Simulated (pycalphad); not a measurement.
**Phase fractions of Al-10.2Zr (at.%)**

CALPHAD calculation (pycalphad, COST 507 light-alloy database (1999)), 1 atm. The database dates from 1999; later assessments differ in places, in temperatures and in the compounds included. Phase fractions are per mole of atoms. Kinetics are ignored, which matters at the lower temperatures.

```csv
T (°C),liquid,AL3ZR,fcc
1527,1.000,-,-
1477,0.962,0.038,-
1427,0.845,0.155,-
1377,0.772,0.228,-
1327,0.722,0.278,-
1277,0.688,0.312,-
1227,0.663,0.337,-
1177,0.644,0.356,-
1127,0.630,0.370,-
1077,0.619,0.381,-
1027,0.612,0.388,-
977,0.606,0.394,-
927,0.601,0.399,-
877,0.598,0.402,-
827,0.596,0.404,-
777,0.594,0.406,-
727,0.593,0.407,-
677,0.593,0.407,-
627,-,0.407,0.593
577,-,0.407,0.593
527,-,0.407,0.593
477,-,0.408,0.592
427,-,0.408,0.592
377,-,0.408,0.592
327,-,0.408,0.592
277,-,0.408,0.592
227,-,0.408,0.592
```

Database names, with the compositions (at.%) that they take in these runs: AL3ZR: Al 75 Zr 25.
